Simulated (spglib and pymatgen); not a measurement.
# NbMoO4 structure problem

An unreduced description of a crystal follows.

```cif
data_MoNbO4
_chemical_formula_sum 'Mo1 Nb1 O4'
_space_group_name_H-M_alt 'P 1'
_space_group_IT_number 1
_cell_length_a 4.76329
_cell_length_b 6.77941
_cell_length_c 7.39536
_cell_angle_alpha 90.000
_cell_angle_beta 50.519
_cell_angle_gamma 44.632
loop_
_space_group_symop_operation_xyz
  'x, y, z'
loop_
_atom_site_label
_atom_site_type_symbol
_atom_site_fract_x
_atom_site_fract_y
_atom_site_fract_z
_atom_site_occupancy
Mo1 Mo 0.89135 0.70460 0.34236 1
Nb1 Nb 0.89135 0.70460 0.84236 1
O1 O 0.49453 0.40301 0.84236 1
O2 O 0.28817 0.00619 0.84236 1
O3 O 0.89135 0.40224 0.34236 1
O4 O 0.89135 0.00696 0.34236 1
```

What is the symmetry of this crystal? Give space group, standard cell and sites.

Orthorhombic, point group mmm, Pearson symbol oS12; the primitive cell holds 6 atoms. Sites, in one of the equivalent choices of origin:

Space group Cmmm (No. 65); a = 6.693 Å, b = 6.779 Å, c = 3.146 Å, α = 90.00°, β = 90.00°, γ = 90.00°

| atom | site | symmetry | x | y | z |
|---|---|---|---|---|---|
| Nb | 2c | mmm | 0.0000 | 0.5000 | 0.5000 |
| Mo | 2a | mmm | 0.0000 | 0.0000 | 0.0000 |
| O | 4h | 2mm | 0.3016 | 0.5000 | 0.5000 |
| O | 4i | m2m | 0.0000 | 0.3024 | 0.0000 |

Coordinates from mp-1220430 of the Materials Project (computed, not measured). By spglib and pymatgen, symprec 0.01 Å.
